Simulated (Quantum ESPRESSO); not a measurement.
## EuGe: which magnetic order is lowest

Aim: find out which collinear order of EuGe costs least.

Calculated with Quantum ESPRESSO 7.5; PBE with U = 6 eV on Eu f (atomic projectors); plane waves with SSSP 1.3 efficiency PBE potentials, no spin-orbit coupling.

### Step 1. The structure

It takes space group Cmcm (No. 63, orthorhombic). Conventional cell: a = 4.645 Å, b = 11.186 Å, c = 4.065 Å, α = 90.00°, β = 90.00°, γ = 90.00°. Nearest to Eu lie 7 Ge at 3.18 to 3.32 Å. Nearest to Ge lie 2 Ge at 2.59 Å and 7 Eu at 3.18 to 3.32 Å. Farther neighbours are not listed.

The cell comes from Materials Project 2023-11-01, a database of computed structures, and need not be the stable phase.

### Step 2. Run 1 (ferro ++)

The signs are those of the starting moments on the seeded atoms, the atoms that are given a moment.

File pw.in:

```
&CONTROL
  calculation = 'scf'
  prefix = 'pwscf'
  outdir = './tmp'
  pseudo_dir = './pseudo'
  disk_io = 'nowf'
  tprnfor = .true.
  tstress = .true.
/
&SYSTEM
  ibrav = 0
  celldm(1) = 8
  nat = 4
  ntyp = 2
  ecutwfc = 50
  ecutrho = 400
  nbnd = 48
  occupations = 'smearing'
  smearing = 'fd'
  degauss = 0.00367493
  nspin = 2
  starting_magnetization(1) = 0.4118
  starting_magnetization(2) = 0
/
&ELECTRONS
  conv_thr = 8d-09
  electron_maxstep = 150
  mixing_beta = 0.3
/
ATOMIC_SPECIES
Eu    151.9640 Eu.paw.z_17.atompaw.wentzcovitch.v1.2.upf
Ge     72.6300 ge_pbe_v1.4.uspp.F.UPF
CELL_PARAMETERS alat
   0.5486572719270   -1.3211416026533    0.0000000000000
   0.5486572719270    1.3211416026533    0.0000000000000
   0.0000000000000    0.0000000000000    0.9602620176762
ATOMIC_POSITIONS crystal
Eu      0.1395580900    0.8604419100    0.7500000000
Eu      0.8604419100    0.1395580900    0.2500000000
Ge      0.4279420400    0.5720579600    0.7500000000
Ge      0.5720579600    0.4279420400    0.2500000000
K_POINTS automatic
8 8 8 0 0 0
HUBBARD {atomic}
U Eu-4f 6.0000
```

Command:

```bash
$ OMP_NUM_THREADS=1 mpirun -n 4 pw.x -nk 4 -in pw.in > pw.out
```

What it wrote:

```text
Program PWSCF v.7.5 starts

     file Eu.paw.z_17.atompaw.wentzcovitch.v1.2.upf: wavefunction(s)  6S 0P 5D 0D 4F 0F renormalized
     Message from routine setup:
     using ibrav=0 with symmetry is DISCOURAGED, use correct ibrav instead

     K-points division:     npool     =       4
     Subspace diagonalization in iterative solution of the eigenvalue problem:

     G-vector sticks info
     --------------------
     sticks:   dense  smooth     PW     G-vecs:    dense   smooth      PW
     Sum        2953    1469    465                96249    33983    5927

     Using Slab Decomposition

     bravais-lattice index     =            0
     lattice parameter (alat)  =       8.0000  a.u.
     unit-cell volume          =     712.7549 (a.u.)^3
     number of atoms/cell      =            4
     number of atomic types    =            2
     number of electrons       =        62.00
     number of Kohn-Sham states=           48
     kinetic-energy cutoff     =      50.0000  Ry
     charge density cutoff     =     400.0000  Ry
     scf convergence threshold =      8.0E-09
     mixing beta               =       0.3000
     number of iterations used =            8  plain     mixing
     Exchange-correlation=  SLA  PW   PBX  PBC
                           (   1   4   3   4   0   0   0)
     Hubbard projectors: atomic
     Hubbard parameters of DFT+U (Dudarev formulation) in eV:
     U(Eu-4f) =  6.0000

     Internal variables: lda_plus_u =T, lda_plus_u_kind = 0

     Internal variables: orbital_resolved =F, hub_pot_fix =F, apply_U = F

     celldm(1)=   8.000000  celldm(2)=   0.000000  celldm(3)=   0.000000
     celldm(4)=   0.000000  celldm(5)=   0.000000  celldm(6)=   0.000000

     crystal axes: (cart. coord. in units of alat)
               a(1) = (   0.548657  -1.321142   0.000000 )
               a(2) = (   0.548657   1.321142   0.000000 )
               a(3) = (   0.000000   0.000000   0.960262 )

     reciprocal axes: (cart. coord. in units 2 pi/alat)
               b(1) = (  0.911316 -0.378461  0.000000 )
               b(2) = (  0.911316  0.378461 -0.000000 )
               b(3) = ( -0.000000  0.000000  1.041382 )

     PseudoPot. # 1 for Eu read from file:
     Eu.paw.z_17.atompaw.wentzcovitch.v1.2.upf
     Pseudo is Projector augmented-wave + core cor, Zval = 17.0
     Generated using ATOMPAW code
     Shape of augmentation charge: BESSEL
     Using radial grid of 1109 points,  8 beta functions with:
                l(1) =   0
                l(2) =   0
                l(3) =   1
                l(4) =   1
                l(5) =   2
                l(6) =   2
                l(7) =   3
                l(8) =   3
     Q(r) pseudized with 0 coefficients

     PseudoPot. # 2 for Ge read from file:
     ge_pbe_v1.4.uspp.F.UPF
     Pseudo is Ultrasoft + core correction, Zval = 14.0
     Generated by new atomic code, or converted to UPF format
     Using radial grid of  873 points,  6 beta functions with:
                l(1) =   0
                l(2) =   0
                l(3) =   1
                l(4) =   1
                l(5) =   2
                l(6) =   2
     Q(r) pseudized with  8 coefficients,  rinner =    1.400   1.400   1.400
                                                       1.400   1.400

     atomic species   valence    mass     pseudopotential
     Eu               17.00   151.96400     Eu( 1.00)
     Ge               14.00    72.63000     Ge( 1.00)

     Starting magnetic structure
     atomic species   magnetization
     Eu              0.412
     Ge              0.000

      8 Sym. Ops., with inversion, found ( 4 have fractional translation)

   Cartesian axes

     site n.     atom                  positions (alat units)
         1        Eu     tau(   1) = (   0.5486573   0.9523896   0.7201965  )
         2        Eu     tau(   2) = (   0.5486573  -0.9523896   0.2400655  )
         3        Ge     tau(   3) = (   0.5486573   0.1903975   0.7201965  )
         4        Ge     tau(   4) = (   0.5486573  -0.1903975   0.2400655  )

     number of k points=   105  Fermi-Dirac smearing, width (Ry)=  0.0037

     Number of k-points >= 100: set verbosity='high' to print them.

     Dense  grid:    96249 G-vectors     FFT dimensions: (  75,  75,  50)

     Smooth grid:    33983 G-vectors     FFT dimensions: (  54,  54,  36)

     Generating pointlists ...
     new r_m :   0.3096 (alat units)  2.4769 (a.u.) for type    1
     new r_m :   0.2528 (alat units)  2.0223 (a.u.) for type    2

     Initial potential from superposition of free atoms

     starting charge      61.9888, renormalised to      62.0000

     STARTING HUBBARD OCCUPATIONS:

     =================== HUBBARD OCCUPATIONS ===================
     ------------------------ ATOM    1 ------------------------
     Tr[ns(  1)] (up, down, total) =   6.00000  0.00000  6.00000
     Atomic magnetic moment for atom   1 =   6.00000
     [... lines left out ...]
     ------------------------ ATOM    2 ------------------------
     Tr[ns(  2)] (up, down, total) =   6.00000  0.00000  6.00000
     Atomic magnetic moment for atom   2 =   6.00000
     [... lines left out ...]
     Number of occupied Hubbard levels =   12.0000

     Atomic wfc used for Hubbard projectors are NOT orthogonalized

     Starting wfcs are   82 randomized atomic wfcs
     Checking if some PAW data can be deallocated...

     Self-consistent Calculation

     iteration #  1     ecut=    50.00 Ry     beta= 0.30
     Davidson diagonalization with overlap
     ethr =  1.00E-02,  avg # of iterations =  2.1

     =================== HUBBARD OCCUPATIONS ===================
     ------------------------ ATOM    1 ------------------------
     Tr[ns(  1)] (up, down, total) =   6.99939  0.01369  7.01308
     Atomic magnetic moment for atom   1 =   6.98570
     [... lines left out ...]
     ------------------------ ATOM    2 ------------------------
     Tr[ns(  2)] (up, down, total) =   6.99939  0.01369  7.01308
     Atomic magnetic moment for atom   2 =   6.98570
     [... lines left out ...]
     Number of occupied Hubbard levels =   14.0262

     total energy              =   -1712.20551662 Ry
     estimated scf accuracy    <       1.04586187 Ry

     total magnetization       =    14.79 Bohr mag/cell
     absolute magnetization    =    15.07 Bohr mag/cell

     iteration #  2     ecut=    50.00 Ry     beta= 0.30
     Davidson diagonalization with overlap
     ethr =  1.69E-03,  avg # of iterations =  2.1

     total energy              =   -1712.44067546 Ry
     estimated scf accuracy    <       0.21483453 Ry

     total magnetization       =    14.58 Bohr mag/cell
     absolute magnetization    =    14.82 Bohr mag/cell

     iteration #  3     ecut=    50.00 Ry     beta= 0.30
     Davidson diagonalization with overlap
     ethr =  3.47E-04,  avg # of iterations =  6.4

     total energy              =   -1712.50321211 Ry
     estimated scf accuracy    <       0.06216688 Ry

     total magnetization       =    14.47 Bohr mag/cell
     absolute magnetization    =    14.68 Bohr mag/cell

     [... further iterations left out ...]

     iteration # 10     ecut=    50.00 Ry     beta= 0.30
     Davidson diagonalization with overlap
     ethr =  3.66E-09,  avg # of iterations =  3.5

     total energy              =   -1712.52600456 Ry
     estimated scf accuracy    <       0.00000152 Ry

     total magnetization       =    14.38 Bohr mag/cell
     absolute magnetization    =    14.57 Bohr mag/cell

     iteration # 11     ecut=    50.00 Ry     beta= 0.30
     Davidson diagonalization with overlap
     ethr =  2.45E-09,  avg # of iterations =  2.7

     total energy              =   -1712.52600539 Ry
     estimated scf accuracy    <       0.00000010 Ry

     total magnetization       =    14.38 Bohr mag/cell
     absolute magnetization    =    14.57 Bohr mag/cell

     iteration # 12     ecut=    50.00 Ry     beta= 0.30
     Davidson diagonalization with overlap
     ethr =  1.63E-10,  avg # of iterations =  3.5

     total energy              =   -1712.52600544 Ry
     estimated scf accuracy    <       0.00000004 Ry

     total magnetization       =    14.38 Bohr mag/cell
     absolute magnetization    =    14.57 Bohr mag/cell

     iteration # 13     ecut=    50.00 Ry     beta= 0.30
     Davidson diagonalization with overlap
     ethr =  6.53E-11,  avg # of iterations =  1.9

     Magnetic moment per site  (integrated on atomic sphere of radius R)
     atom   1 (R=0.310)  charge= 15.0343  magn=  6.9241
     atom   2 (R=0.310)  charge= 15.0343  magn=  6.9241
     atom   3 (R=0.253)  charge= 12.1215  magn= -0.0374
     atom   4 (R=0.253)  charge= 12.1215  magn= -0.0374

     End of self-consistent calculation

     =================== HUBBARD OCCUPATIONS ===================
     ------------------------ ATOM    1 ------------------------
     Tr[ns(  1)] (up, down, total) =   6.91173  0.00873  6.92046
     Atomic magnetic moment for atom   1 =   6.90300
     [... lines left out ...]
     ------------------------ ATOM    2 ------------------------
     Tr[ns(  2)] (up, down, total) =   6.91173  0.00873  6.92046
     Atomic magnetic moment for atom   2 =   6.90300
     [... lines left out ...]
     Number of occupied Hubbard levels =   13.8409

     Number of k-points >= 100: set verbosity='high' to print the bands.

     the Fermi energy is    11.0678 ev

!    total energy              =   -1712.52600546 Ry
     estimated scf accuracy    <          1.9E-09 Ry
     smearing contrib. (-TS)   =      -0.00099893 Ry
     internal energy E=F+TS    =   -1712.52500653 Ry

     The total energy is F=E-TS. E is the sum of the following terms:
     one-electron contribution =    -420.66841951 Ry
     hartree contribution      =     265.94954190 Ry
     xc contribution           =    -159.53371725 Ry
     ewald contribution        =    -484.81006713 Ry
     Hubbard energy            =       0.04226711 Ry
     one-center paw contrib.   =    -913.50461163 Ry

     total magnetization       =    14.38 Bohr mag/cell
     absolute magnetization    =    14.57 Bohr mag/cell

     convergence has been achieved in  13 iterations

     Forces acting on atoms (cartesian axes, Ry/au):

     atom    1 type  1   force =     0.00000000   -0.00151137    0.00000000
     atom    2 type  1   force =    -0.00000000    0.00151137    0.00000000
     atom    3 type  2   force =     0.00000000    0.00068091   -0.00000000
     atom    4 type  2   force =     0.00000000   -0.00068091   -0.00000000

     Total force =     0.002344     Total SCF correction =     0.000141

     Computing stress (Cartesian axis) and pressure

          total   stress  (Ry/bohr**3)                   (kbar)     P=       23.93
   0.00016783  -0.00000000   0.00000000           24.69       -0.00        0.00
  -0.00000000   0.00015667   0.00000000           -0.00       23.05        0.00
   0.00000000   0.00000000   0.00016350            0.00        0.00       24.05

=------------------------------------------------------------------------------=
   JOB DONE.
=------------------------------------------------------------------------------=
```

It took 3.6 min on 4 MPI ranks of AMD EPYC 9R14 (Zen 4), shared host; peak memory 2.2 GiB.

Spin moment in the atom's sphere by atom:

```
atom  spin moment in the atom's sphere (μB)
 Eu1                                   6.92
 Eu2                                   6.92
 Ge3                                  -0.04
 Ge4                                  -0.04
```

Read from the output:

| Item | Value |
| --- | --- |
| smearing term TS | 0.01359 eV |
| pressure | 2.393 GPa |
| magnetization | 14.38 μB |
| absolute magnetization | 14.57 μB |
| final state | ferromagnetic |

(Continued in part 2 of 3.)

[Logs and program files are shortened in this print: banners, set-up blocks, solver, clock and traceback lines can be left out without a mark of their own.]

[Logs are printed without paths, hosts, clocks, repeated set-up lines and the standing remarks that a program may print on its own settings, such as how far it seeks lower states.]

[Hosts, paths, dates, database ids (printed as entryN), source tags and the programs' standing remarks are cut or masked in the printed files.]

[Where a cell is said to come from a database of computed structures, the database is the Materials Project.]
